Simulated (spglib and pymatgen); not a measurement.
# MnSbSe2I in C2/m

Space group C2/m (No. 12); a = 13.466 Å, b = 4.063 Å, c = 10.198 Å, α = γ = 90.00°, β = 91.65°

```csv
atom,site,symmetry,x,y,z
Mn,2a,2/m,0.0000,0.0000,0.0000
Mn,2c,2/m,0.5000,0.5000,0.5000
Sb,4i,m,0.2926,0.0000,0.6831
Se,4i,m,0.0732,0.0000,0.2595
Se,4i,m,0.3634,0.0000,0.4442
I,4i,m,0.3666,0.0000,0.0748
```

**Question.** Generate every atomic position in the conventional cell.

**Answer.** 20 atoms, in fractional coordinates:

| atom | x | y | z |
|---|---|---|---|
| Mn | 0.0000 | 0.0000 | 0.0000 |
| Mn | 0.5000 | 0.5000 | 0.0000 |
| Mn | 0.0000 | 0.0000 | 0.5000 |
| Mn | 0.5000 | 0.5000 | 0.5000 |
| Sb | 0.2074 | 0.5000 | 0.3169 |
| Sb | 0.2926 | 0.0000 | 0.6831 |
| Sb | 0.7074 | 0.0000 | 0.3169 |
| Sb | 0.7926 | 0.5000 | 0.6831 |
| Se | 0.0732 | 0.0000 | 0.2595 |
| Se | 0.4268 | 0.5000 | 0.7405 |
| Se | 0.5732 | 0.5000 | 0.2595 |
| Se | 0.9268 | 0.0000 | 0.7405 |
| Se | 0.1366 | 0.5000 | 0.5558 |
| Se | 0.3634 | 0.0000 | 0.4442 |
| Se | 0.6366 | 0.0000 | 0.5558 |
| Se | 0.8634 | 0.5000 | 0.4442 |
| I | 0.1334 | 0.5000 | 0.9252 |
| I | 0.3666 | 0.0000 | 0.0748 |
| I | 0.6334 | 0.0000 | 0.9252 |
| I | 0.8666 | 0.5000 | 0.0748 |

The structure is the DFT-relaxed one (GGA, GGA+U or r2SCAN) of Materials Project entry mp-570268. Analysis: spglib and pymatgen, 0.01 Å.
